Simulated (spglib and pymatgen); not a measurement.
Consider the following.

```cif
data_Hg10O20Re4
_chemical_formula_sum 'Re4 Hg10 O20'
_space_group_name_H-M_alt 'P 1'
_space_group_IT_number 1
_cell_length_a 6.52532
_cell_length_b 11.68821
_cell_length_c 8.07177
_cell_angle_alpha 90.000
_cell_angle_beta 99.022
_cell_angle_gamma 90.000
loop_
_space_group_symop_operation_xyz
  'x, y, z'
loop_
_atom_site_label
_atom_site_type_symbol
_atom_site_fract_x
_atom_site_fract_y
_atom_site_fract_z
_atom_site_occupancy
Re1 Re 0.61160 0.34480 0.52260 1
Re2 Re 0.38840 0.65520 0.47740 1
Re3 Re 0.38840 0.84480 0.97740 1
Re4 Re 0.61160 0.15520 0.02260 1
Hg1 Hg 0.99610 0.08860 0.69190 1
Hg2 Hg 0.00390 0.91140 0.30810 1
Hg3 Hg 0.00390 0.58860 0.80810 1
Hg4 Hg 0.99610 0.41140 0.19190 1
Hg5 Hg 0.87780 0.71830 0.17140 1
Hg6 Hg 0.12220 0.28170 0.82860 1
Hg7 Hg 0.12220 0.21830 0.32860 1
Hg8 Hg 0.87780 0.78170 0.67140 1
Hg9 Hg 0.50000 0.50000 0.00000 1
Hg10 Hg 0.50000 0.00000 0.50000 1
O1 O 0.39570 0.17560 0.12130 1
O2 O 0.60430 0.82440 0.87870 1
O3 O 0.60430 0.67560 0.37870 1
O4 O 0.39570 0.32440 0.62130 1
O5 O 0.80540 0.55070 0.06020 1
O6 O 0.19460 0.44930 0.93980 1
O7 O 0.19460 0.05070 0.43980 1
O8 O 0.80540 0.94930 0.56020 1
O9 O 0.30500 0.78980 0.53310 1
O10 O 0.69500 0.21020 0.46690 1
O11 O 0.69500 0.28980 0.96690 1
O12 O 0.30500 0.71020 0.03310 1
O13 O 0.45650 0.57460 0.65900 1
O14 O 0.54350 0.42540 0.34100 1
O15 O 0.54350 0.07460 0.84100 1
O16 O 0.45650 0.92540 0.15900 1
O17 O 0.18320 0.59040 0.34490 1
O18 O 0.81680 0.40960 0.65510 1
O19 O 0.81680 0.09040 0.15510 1
O20 O 0.18320 0.90960 0.84490 1
```

Task: What is the symmetry of this crystal? Give space group, standard cell and sites.

Result: Monoclinic, point group 2/m, Pearson symbol mP34; the primitive cell holds 34 atoms. Sites, in one of the equivalent choices of origin:

Space group P2₁/c (No. 14); a = 6.525 Å, b = 11.688 Å, c = 8.072 Å, α = 90.00°, β = 99.02°, γ = 90.00°

| atom | site | symmetry | x | y | z |
|---|---|---|---|---|---|
| Re | 4e | 1 | 0.6116 | 0.1552 | 0.0226 |
| Hg | 4e | 1 | 0.0039 | 0.9114 | 0.3081 |
| Hg | 4e | 1 | 0.1222 | 0.2183 | 0.3286 |
| Hg | 2d | -1 | 0.5000 | 0.0000 | 0.5000 |
| O | 4e | 1 | 0.3957 | 0.1756 | 0.1213 |
| O | 4e | 1 | 0.1946 | 0.0507 | 0.4398 |
| O | 4e | 1 | 0.3050 | 0.7102 | 0.0331 |
| O | 4e | 1 | 0.5435 | 0.4254 | 0.3410 |
| O | 4e | 1 | 0.8168 | 0.0904 | 0.1551 |

The structure is the DFT-relaxed one (GGA, GGA+U or r2SCAN) of Materials Project entry mp-555759. (spglib and pymatgen; tolerance 0.01 Å.)
